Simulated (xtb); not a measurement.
Input for xtb: GFN2-xTB on C3H7B (SMILES C=CBC), a point of a torsion scan.

```
$ xtb mol.xyz --gfn 2 --opt vtight --chrg 0 --uhf 0 --input xcontrol
11

C      1.54541656     0.57333312     0.29362291
C      1.08477761    -0.53548817    -0.27265895
B     -0.41287535    -0.62142523    -0.66412399
C     -1.47890102     0.25237648     0.12000239
H      0.89676388     1.42345701     0.48960540
H      2.58329351     0.69140780     0.58903188
H      1.79962133    -1.34733489    -0.43715415
H     -0.80999206    -1.70186018    -1.01068569
H     -1.04847226     1.24956767     0.31320346
H     -1.75451750    -0.31385839     1.02708285
H     -2.41618687     0.34300644    -0.47766798
$constrain
  force constant=1.0
  dihedral: 2,3,4,9,40.0
$end
```

Program output:

```
[...]
           -------------------------------------------------
          |                Calculation Setup                |
           -------------------------------------------------



           -------------------------------------------------
          |                 G F N 2 - x T B                 |
           -------------------------------------------------

        Reference                      10.1021/acs.jctc.8b01176
      * Hamiltonian:
        H0-scaling (s, p, d)           1.850000    2.230000    2.230000
        zeta-weighting                 0.500000
      * Dispersion:
        s8                             2.700000
        a1                             0.520000
        a2                             5.000000
        s9                             5.000000
      * Repulsion:
        kExp                           1.500000    1.000000
        rExp                           1.000000
      * Coulomb:
        alpha                          2.000000
        third order                    shell-resolved
        anisotropic                    true
        a3                             3.000000
        a5                             4.000000
        cn-shift                       1.200000
        cn-exp                         4.000000
        max-rad                        5.000000


          ...................................................
          :                      SETUP                      :
          :.................................................:
          :  # basis functions                  23          :
          :  # atomic orbitals                  23          :
          :  # shells                           15          :
          :  # electrons                        22          :
          :  max. iterations                   250          :
          :  Hamiltonian                  GFN2-xTB          :
          :  restarted?                      false          :
          :  GBSA solvation                  false          :
          :  PC potential                    false          :
          :  electronic temp.          300.0000000     K    :
          :  accuracy                    1.0000000          :
          :  -> integral cutoff          0.2500000E+02      :
          :  -> integral neglect         0.1000000E-07      :
          :  -> SCF convergence          0.1000000E-05 Eh   :
          :  -> wf. convergence          0.1000000E-03 e    :
          :  Broyden damping             0.4000000          :
          :  net charge                          0          :
          :  unpaired electrons                  0          :
          ...................................................

 iter      E             dE          RMSdq      gap      omega  full diag
   1    -11.1532332 -0.111532E+02  0.727E+00    4.31       0.0  T
   2    -11.2899812 -0.136748E+00  0.534E+00    2.87       1.0  T
   3    -11.2898739  0.107308E-03  0.280E+00    3.44       1.0  T
   4    -11.3147187 -0.248448E-01  0.147E+00    3.41       1.0  T
   5    -11.3339878 -0.192691E-01  0.520E-01    3.42       1.0  T
   6    -11.3351900 -0.120222E-02  0.210E-01    3.54       1.0  T
   7    -11.3353319 -0.141857E-03  0.841E-02    3.49       1.0  T
   8    -11.3353904 -0.585033E-04  0.183E-02    3.51       1.6  T
   9    -11.3353903  0.116163E-06  0.108E-02    3.51       2.8  T
  10    -11.3353910 -0.675955E-06  0.121E-03    3.51      24.9  T
  11    -11.3353909  0.441322E-08  0.705E-04    3.51      42.8  T
  12    -11.3353910 -0.831934E-08  0.880E-05    3.51     342.5  T

   *** convergence criteria satisfied after 12 iterations ***

         #    Occupation            Energy/Eh            Energy/eV
      -------------------------------------------------------------
         1        2.0000           -0.6059593             -16.4890
       ...           ...                  ...                  ...
         5        2.0000           -0.4800555             -13.0630
         6        2.0000           -0.4642028             -12.6316
         7        2.0000           -0.4566718             -12.4267
         8        2.0000           -0.4423344             -12.0365
         9        2.0000           -0.4171145             -11.3503
        10        2.0000           -0.4001625             -10.8890
        11        2.0000           -0.3985695             -10.8456 (HOMO)
        12                         -0.2696698              -7.3381 (LUMO)
        13                         -0.1592407              -4.3332
        14                          0.1023482               2.7850
        15                          0.1265886               3.4447
        16                          0.1589541               4.3254
       ...                                ...                  ...
        23                          0.6015556              16.3692
      -------------------------------------------------------------
                  HL-Gap            0.1288997 Eh            3.5075 eV
             Fermi-
[...]
   0 min,  0.000 sec (  2.741%)

         :::::::::::::::::::::::::::::::::::::::::::::::::::::
         ::                     SUMMARY                     ::
         :::::::::::::::::::::::::::::::::::::::::::::::::::::
         :: total energy             -11.167364015763 Eh    ::
         :: gradient norm              0.000068518639 Eh/a0 ::
         :: HOMO-LUMO gap              3.671676280135 eV    ::
         ::.................................................::
         :: SCC energy               -11.359386494960 Eh    ::
         :: -> isotropic ES            0.021183521741 Eh    ::
         :: -> anisotropic ES          0.005065341652 Eh    ::
         :: -> anisotropic XC          0.007845323219 Eh    ::
         :: -> dispersion             -0.004691826557 Eh    ::
         :: repulsion energy           0.192022189521 Eh    ::
         :: add. restraining           0.000000289676 Eh    ::
         :: total charge               0.000000000000 e     ::
         :::::::::::::::::::::::::::::::::::::::::::::::::::::

           -------------------------------------------------
          |                Property Printout                |
           -------------------------------------------------

    * Orbital Energies and Occupations

         #    Occupation            Energy/Eh            Energy/eV
      -------------------------------------------------------------
         1        2.0000           -0.6033150             -16.4170
         2        2.0000           -0.5687643             -15.4769
         3        2.0000           -0.5424069             -14.7596
         4        2.0000           -0.5010097             -13.6332
         5        2.0000           -0.4824104             -13.1271
         6        2.0000           -0.4618478             -12.5675
         7        2.0000           -0.4587640             -12.4836
         8        2.0000           -0.4456134             -12.1258
         9        2.0000           -0.4185195             -11.3885
        10        2.0000           -0.4028288             -10.9615
        11        2.0000           -0.3988568             -10.8534 (HOMO)
        12                         -0.2639252              -7.1818 (LUMO)
        13                         -0.1587488              -4.3198
        14                          0.1406380               3.8270
        15                          0.1518114               4.1310
        16                          0.1694961               4.6122
        17                          0.2061217               5.6089
        18                          0.2276887               6.1957
        19                          0.2685754               7.3083
        20                          0.2984657               8.1217
        21                          0.3745449              10.1919
        22                          0.4710951              12.8192
        23                          0.6105551              16.6141
      -------------------------------------------------------------
                  HL-Gap            0.1349316 Eh            3.6717 eV
             Fermi-level           -0.3313910 Eh           -9.0176 eV

     #   Z          covCN         q      C6AA      α(0)
     1   6 C        2.834    -0.067    29.663     8.925
     2   6 C        2.808    -0.105    30.637     9.068
     3   5 B        2.741     0.240    17.791     7.062
     4   6 C        3.674    -0.187    24.428     7.083
     5   1 H        0.926     0.037     2.482     2.464
     6   1 H        0.926     0.033     2.546     2.495
     7   1 H        0.925     0.029     2.602     2.523
     8   1 H        0.938    -0.097     5.443     3.648
     9   1 H        0.925     0.039     2.463     2.454
    10   1 H        0.924     0.049     2.334     2.389
    11   1 H        0.925     0.029     2.600     2.522

 Mol. C6AA /au·bohr⁶  :       1019.536632
 Mol. C8AA /au·bohr⁸  :      23462.756694
 Mol. α(0) /au        :         50.632386


Wiberg/Mayer (AO) data.
largest (>0.10) Wiberg bond orders for each atom

 ---------------------------------------------------------------------------
     #   Z sym  total        # sym  WBO       # sym  WBO       # sym  WBO
 ---------------------------------------------------------------------------
     1   6 C    3.989 --     2 C    1.927     6 H    0.977     5 H    0.975
     2   6 C    3.965 --     1 C    1.927     3 B    1.058     7 H    0.964
     3   5 B    3.254 --     2 C    1.058     4 C    1.053     8 H    0.969
     4   6 C    3.975 --     3 B    1.053    11 H    0.984     9 H    0.968
                            10 H    0.947
     5   1 H    0.999 --     1 C    0.975
     6   1 H    0.999 --     1 C    0.977
     7   1 H    0.999 --     2 C    0.964
     8   1 H    0.991 --     3 B    0.969
     9   1 H    0.998 --     4 C    0.968
    10   1 H    0.998 --     4 C    0.947
    11   1 H    0.999 --     4 C    0.984
 ---------------------------------------------------------------------------

Topologies differ in total number of bonds
Writing topology from bond orders to xtbtopo.mol

molecular dipole:
                 x           y           z       tot (Debye)
 q only:        0.010       0.080       0.092
   full:        0.066       0.187       0.198       0.712
molecular quadrupole (traceless):
                xx          xy          yy          xz          yz          zz
 q only:       -0.022       0.057       0.217      -0.239      -0.453      -0.195
  q+dip:        1.432      -0.207       0.490       0.093       0.595      -1.922
   full:        0.502      -0.165       0.236      -0.477      -1.022      -0.737

           -------------------------------------------------
          |                Geometry Summary                 |
           -------------------------------------------------

      molecular mass/u    :       53.8988210
   center of mass at/Å    :        0.1564932      -0.0740411      -0.0500856
  moments of inertia/u·Å² :        0.2888748E+02   0.1014140E+03   0.1253596E+03
rotational constants/cm⁻¹ :        0.5835618E+00   0.1662259E+00   0.1344742E+00

 * 10 selected distances

     #   Z          #   Z                                           value/Å
     1   6 C        2   6 C                                       1.3317255
     2   6 C        3   5 B                                       1.5512373
     3   5 B        4   6 C                                       1.5725659 (max)
     1   6 C        5   1 H                                       1.0785654 (min)
     1   6 C        6   1 H                                       1.0800388
     2   6 C        7   1 H                                       1.0867087
     3   5 B        8   1 H                                       1.1741033
Note: The following floating-point exceptions are signalling: IEEE_UNDERFLOW_FLAG IEEE_DENORMAL
normal termination of xtb
     4   6 C        9   1 H                                       1.0879578
     4   6 C       10   1 H                                       1.0910317
     4   6 C       11   1 H                                       1.0872762

 * 4 distinct bonds (by element types)

   Z      Z             #   av. dist./Å        max./Å        min./Å
   1 H    5 B           1     1.1741033     1.1741033     1.1741033
   1 H    6 C           6     1.0852631     1.0910317     1.0785654
   5 B    6 C           2     1.5619016     1.5725659     1.5512373
   6 C    6 C           1     1.3317255     1.3317255     1.3317255


optimized geometry written to: xtbopt.xyz


           -------------------------------------------------
          | TOTAL ENERGY              -11.167364015763 Eh   |
          | GRADIENT NORM               0.000068518639 Eh/α |
          | HOMO-LUMO GAP               3.671676280135 eV   |
           -------------------------------------------------

------------------------------------------------------------------------
------------------------------------------------------------------------
 total:
 SCF:
 ANC optimizer:
```

The run finished.

Warnings raised: the energy holds the restraint's term.

Cost: about 0.11 core-seconds (a rough figure).
